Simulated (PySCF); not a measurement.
PySCF job for C₂H₅BFNO, SMILES NB1OC[C@@H]1F, B3LYP-D3(BJ)/def2-SVP. Geometry optimised at B3LYP-D3(BJ)/def2-SVP. The structure was generated by enumeration; whether it is a known compound was not checked. One conformer was computed; it need not be the lowest.

```python
import numpy as np
from pyscf import gto, scf, dft, df
from pyscf.hessian import thermo

mol = gto.M(
    atom='''
    N     2.07566492   -0.18418291   -0.21357424
    B     0.69402323   -0.32269825   -0.11523273
    O    -0.13300953   -1.14633830   -0.86189326
    C    -1.31916119   -0.56020032   -0.25861123
    C    -0.51245483    0.31197411    0.72816422
    F    -0.74307482    1.67506161    0.63533814
    H     2.60381466    0.45962317    0.36022017
    H     2.62608834   -0.68420944   -0.90228395
    H    -1.96869856   -1.33766487    0.17689364
    H    -1.88834499    0.04242287   -0.98528155
    H    -0.63118451    0.00710886    1.78141981
    ''',
    basis='def2-SVP',
    charge=0,
    spin=0,
    max_memory=1600,
    verbose=3,
)
mf = dft.RKS(mol, xc='b3lyp').density_fit(auxbasis='def2-universal-jkfit')
mf.disp = 'd3bj'
mf.grids.level = 3
mf.conv_tol = 1e-11
mf.max_cycle = 100
mf.kernel()

# [left out here: the lines that compute and print the analytic Hessian (its translational invariance restored by hand, since the grid's response is missing), thermochemistry and intensities]
```

It prints:

```
converged SCF energy = -333.709129193793

WARN: DFTD3 does not support analytical Hessian, using finite difference


WARN: Mole.unit (angstrom) is changed to Bohr

Mode                                 0                   1                   2
Irrep
Freq [cm^-1]                      123.4412            180.5599            311.5259
Reduced mass [au]                   3.6075              5.0765              2.6723
Force const [Dyne/A]                0.0324              0.0975              0.1528
Char temp [K]                     177.6045            259.7855            448.2164
Normal mode                   x     y     z       x     y     z       x     y     z
       0   N                -0.02  0.06 -0.05   -0.06  0.11  0.03    0.01 -0.03 -0.08
       1   B                -0.00 -0.03  0.02   -0.04 -0.05  0.04    0.02 -0.01  0.13
       2   O                 0.01 -0.12  0.09   -0.03  0.01 -0.03    0.05  0.06  0.03
       3   C                -0.00  0.05 -0.10   -0.03 -0.02  0.01    0.02  0.04 -0.02
       4   C                -0.02  0.00 -0.04   -0.02 -0.06  0.04   -0.05 -0.03  0.09
       5   F                 0.02  0.01  0.07    0.14 -0.03 -0.06   -0.02 -0.03 -0.05
       6   H                -0.04  0.13 -0.11   -0.14  0.12  0.10    0.21 -0.16 -0.12
       7   H                -0.01  0.05 -0.04    0.00  0.28 -0.04   -0.22  0.02 -0.30
       8   H                -0.17  0.16 -0.17   -0.02 -0.04 -0.01   -0.04  0.02 -0.14
       9   H                 0.19  0.10 -0.21   -0.04  0.00  0.03    0.10  0.12 -0.02
      10   H                -0.07 -0.08 -0.07   -0.11  0.01  0.05   -0.21  0.04  0.09
Mode                                 3                   4                   5
Irrep
Freq [cm^-1]                      414.4638            420.6593            527.6465
Reduced mass [au]                   2.7549              1.2258              1.1663
Force const [Dyne/A]                0.2788              0.1278              0.1913
[...]
       3   C                -0.05 -0.03  0.02   -0.06 -0.11 -0.06   -0.15  0.05  0.10
       4   C                 0.00 -0.02  0.01    0.10  0.01 -0.01   -0.04 -0.01 -0.05
       5   F                -0.01  0.05  0.00   -0.01  0.03 -0.00    0.01  0.00  0.00
       6   H                 0.49 -0.08 -0.17   -0.09  0.01  0.03   -0.12  0.01  0.04
       7   H                -0.34 -0.14 -0.11    0.04  0.04  0.01    0.08  0.04  0.01
       8   H                -0.16 -0.01 -0.11   -0.18 -0.18 -0.34   -0.17  0.02 -0.02
       9   H                 0.05  0.15  0.09    0.08  0.03 -0.06   -0.03  0.13  0.07
      10   H                 0.14  0.05  0.05    0.44  0.06  0.05    0.17  0.01 -0.02
Mode                                12                  13                  14
Irrep
Freq [cm^-1]                     1045.2943           1132.2118           1160.8686
Reduced mass [au]                   2.8989              3.1938              1.5138
Force const [Dyne/A]                1.8662              2.4122              1.2020
Char temp [K]                    1503.9457           1629.0007           1670.2315
Normal mode                   x     y     z       x     y     z       x     y     z
       0   N                -0.01 -0.00 -0.01   -0.03  0.00  0.01    0.02 -0.01 -0.02
       1   B                 0.01 -0.00  0.03    0.03 -0.02 -0.05   -0.02  0.03  0.06
       2   O                -0.04  0.04  0.01    0.02  0.02  0.05   -0.02 -0.04 -0.00
       3   C                 0.11 -0.05  0.08   -0.02  0.03 -0.02    0.04  0.06 -0.07
       4   C                -0.10 -0.04 -0.14    0.07 -0.17 -0.01   -0.09 -0.04  0.03
       5   F                 0.01  0.02  0.01   -0.02  0.10 -0.02    0.00  0.02 -0.01
       6   H                -0.04 -0.00  0.02   -0.01 -0.00 -0.01   -0.03  0.01  0.02
       7   H                 0.01  0.02 -0.00   -0.11 -0.05 -0.01    0.11  0.04  0.02
       8   H                -0.10  0.02 -0.10    0.14 -0.09  0.00    0.31 -0.09  0.04
       9   H                 0.27  0.30  0.26   -0.19  0.08  0.16   -0.29  0.06  0.17
      10   H                 0.04 -0.09 -0.14   -0.21 -0.31 -0.09    0.61 -0.09  0.10
Mode                                15                  16                  17
Irrep
Freq [cm^-1]                     1184.1845           1202.0676           1317.6837
Reduced mass [au]                   1.2397              2.3595              1.3220
Force const [Dyne/A]                1.0242              2.0087              1.3524
Char temp [K]                    1703.7778           1729.5076           1895.8534
Normal mode                   x     y     z       x     y     z       x     y     z
       0   N                 0.00 -0.00 -0.01    0.01 -0.03 -0.03    0.02 -0.01 -0.01
       1   B                -0.00  0.02  0.02   -0.01  0.13  0.13   -0.05  0.03  0.06
       2   O                -0.01  0.03 -0.03   -0.01 -0.05 -0.05   -0.02 -0.03 -0.03
       3   C                 0.01 -0.01  0.02   -0.03 -0.06 -0.05    0.00  0.03  0.08
       4   C                -0.02 -0.09  0.03    0.08 -0.00 -0.01    0.02  0.06  0.02
       5   F                -0.01  0.05 -0.01   -0.01  0.01 -0.00    0.00  0.01 -0.02
       6   H                -0.02 -0.00  0.01   -0.12  0.03  0.05    0.02 -0.00 -0.01
       7   H                 0.03  0.01  0.01    0.17  0.06  0.04    0.11  0.04  0.02
       8   H                -0.25  0.39  0.36   -0.16  0.20  0.24    0.04 -0.24 -0.34
       9   H                 0.27 -0.31 -0.41   -0.10  0.25  0.26    0.07 -0.18 -0.15
      10   H                 0.25 -0.19  0.03   -0.22 -0.06 -0.06   -0.06 -0.67 -0.19
Mode                                18                  19                  20
Irrep
Freq [cm^-1]                     1393.8840           1458.1881           1499.2735
Reduced mass [au]                   1.8627              1.4481              1.2374
Force const [Dyne/A]                2.1323              1.8142              1.6388
Char temp [K]                    2005.4887           2098.0080           2157.1207
Normal mode                   x     y     z       x     y     z       x     y     z
       0   N                 0.00  0.01  0.01    0.02  0.00 -0.00    0.01 -0.00 -0.00
       1   B                -0.02 -0.08 -0.07   -0.16 -0.02  0.01    0.10  0.03  0.01
       2   O                 0.04  0.04  0.03    0.01  0.02  0.01   -0.02 -0.02 -0.02
       3   C                -0.01 -0.07 -0.06   -0.03 -0.00 -0.01   -0.07 -0.01 -0.01
       4   C                -0.04  0.10  0.06    0.03 -0.03 -0.02   -0.02  0.02  0.01
       5   F                 0.01 -0.01 -0.01   -0.00  0.01  0.00    0.00 -0.00 -0.00
       6   H                 0.10 -0.02 -0.04    0.32 -0.08 -0.16   -0.32  0.10  0.18
       7   H                -0.03 -0.00 -0.01    0.31  0.15  0.10   -0.29 -0.16 -0.11
       8   H                -0.07  0.18  0.29    0.34 -0.17  0.21    0.38 -0.23  0.23
       9   H                -0.02  0.27  0.22    0.36  0.20 -0.12    0.42  0.24 -0.17
      10   H                 0.09 -0.48 -0.08   -0.05  0.12  0.00    0.02 -0.08 -0.00
Mode                                21                  22                  23
Irrep
Freq [cm^-1]                     1618.6862           3038.4693           3065.0360
Reduced mass [au]                   2.3244              1.0571              1.0873
Force const [Dyne/A]                3.5883              5.7499              6.0180
Char temp [K]                    2328.9290           4371.6808           4409.9044
Normal mode                   x     y     z       x     y     z       x     y     z
       0   N                 0.13  0.01 -0.01   -0.00 -0.00 -0.00    0.00 -0.00 -0.00
       1   B                -0.18 -0.03 -0.00    0.00  0.00  0.00   -0.00  0.00  0.00
       2   O                 0.02  0.02  0.01   -0.00  0.00  0.00    0.00  0.00 -0.00
       3   C                 0.02  0.00 -0.00   -0.06 -0.02 -0.01    0.01 -0.01  0.01
       4   C                 0.02 -0.02 -0.01    0.00  0.00 -0.01    0.01  0.02 -0.08
       5   F                -0.00  0.00  0.00    0.00 -0.00  0.00   -0.00  0.00  0.00
       6   H                -0.31  0.15  0.24   -0.00 -0.00 -0.00    0.00  0.00  0.00
       7   H                -0.31 -0.24 -0.18   -0.00  0.00  0.00   -0.00  0.00 -0.00
       8   H                -0.05  0.05 -0.03    0.41  0.52 -0.30   -0.01 -0.01  0.01
       9   H                -0.06 -0.04  0.04    0.31 -0.35  0.42   -0.09  0.10 -0.12
      10   H                -0.02  0.05 -0.01   -0.02 -0.04  0.13   -0.11 -0.25  0.90
Mode                                24                  25                  26
Irrep
Freq [cm^-1]                     3107.2079           3600.8594           3707.7154
Reduced mass [au]                   1.1137              1.0512              1.0979
Force const [Dyne/A]                6.3350              8.0306              8.8925
Char temp [K]                    4470.5803           5180.8349           5334.5770
Normal mode                   x     y     z       x     y     z       x     y     z
       0   N                -0.00  0.00 -0.00   -0.05  0.00  0.01    0.01  0.05  0.06
       1   B                 0.00 -0.00  0.00    0.00  0.00 -0.00   -0.00  0.00  0.00
       2   O                 0.00  0.00 -0.00    0.00  0.00  0.00   -0.00 -0.00 -0.00
       3   C                -0.00 -0.07  0.06   -0.00 -0.00  0.00    0.00  0.00  0.00
       4   C                -0.00 -0.00  0.01    0.00 -0.00 -0.00    0.00 -0.00 -0.00
       5   F                -0.00  0.00 -0.00    0.00 -0.00 -0.00   -0.00  0.00  0.00
       6   H                 0.00 -0.00  0.00    0.29  0.37  0.33   -0.41 -0.49 -0.43
       7   H                 0.00 -0.00 -0.00    0.42 -0.39 -0.53    0.31 -0.27 -0.38
       8   H                 0.36  0.44 -0.24    0.00  0.00 -0.00   -0.00 -0.00 -0.00
       9   H                -0.36  0.38 -0.47    0.00 -0.00  0.00   -0.00  0.00 -0.00
      10   H                 0.01  0.03 -0.13   -0.00 -0.00  0.00   -0.00 -0.00  0.00
temperature 298.1500 [K]
pressure 101325.00 [Pa]
Rotational constants [GHz] 5.20122 3.37679 2.20533
Symmetry number 1
Zero-point energy (ZPE) 0.08268 [Eh]   217079.897 [J/mol]
                           tot       elec      trans        rot        vib
Entropy [J/mol/K]       321.270      0.000    164.709    110.960     45.601
Cv [J/mol/K]             88.863      0.000     12.472     12.472     63.920
Cp [J/mol/K]             97.177      0.000     20.786     12.472     63.920
Internal energy [J/mol]                      3718.434   3718.434 225347.772
Internal energy [Eh]   -333.62047  -333.70913
Enthalpy [J/mol]                             6197.391   3718.434 225347.772
Enthalpy [Eh]          -333.61952
Gibbs free energy [J/mol]                  -42910.708 -29364.422 211751.964
Gibbs free energy [Eh] -333.65601
static polarisability / bohr^3: [[51.503  1.874 -0.451]
 [ 1.877 34.894  2.252]
 [-0.448  2.252 34.997]]
largest difference of analytic and finite-field dipole derivatives / e: 0.0010284072848192327
mode   freq/cm-1   IR/(km/mol)   Raman/(A^4/amu)   depolarisation
   1      123.44        10.202             0.092            0.714
   2      180.56         4.267             1.146            0.728
   3      311.53         0.850             0.898            0.725
   4      414.46        11.866             0.824            0.728
   5      420.66       174.230             0.455            0.749
   6      527.65         6.246             1.224            0.496
   7      613.08        21.334             2.276            0.570
   8      637.22         2.158             6.362            0.322
   9      785.30         3.158             5.107            0.171
  10      859.81         4.933             4.090            0.145
  11      893.95        13.858             5.598            0.729
  12      993.63        99.809             1.655            0.714
  13     1045.29        16.053             6.243            0.236
  14     1132.21        80.995             6.279            0.558
  15     1160.87        10.449             3.814            0.715
  16     1184.18        15.444             5.251            0.702
  17     1202.07        55.239             4.099            0.305
  18     1317.68        29.797             6.348            0.686
  19     1393.88        13.266             3.641            0.644
  20     1458.19        67.317             1.497            0.591
  21     1499.27        15.301            17.990            0.691
  22     1618.69       347.590             3.603            0.599
  23     3038.47        50.777           126.995            0.126
  24     3065.04        21.281           124.228            0.208
  25     3107.21        32.017            92.172            0.745
  26     3600.86        50.981           146.224            0.142
  27     3707.72        45.817            68.807            0.749
max |gradient| / (hartree/bohr): 5.679379597381423e-05
APT charges: [-0.7341  0.9564 -0.8009  0.4046  0.3728 -0.4887  0.215   0.2051 -0.0552
 -0.0389 -0.0361]
```

The run converged.
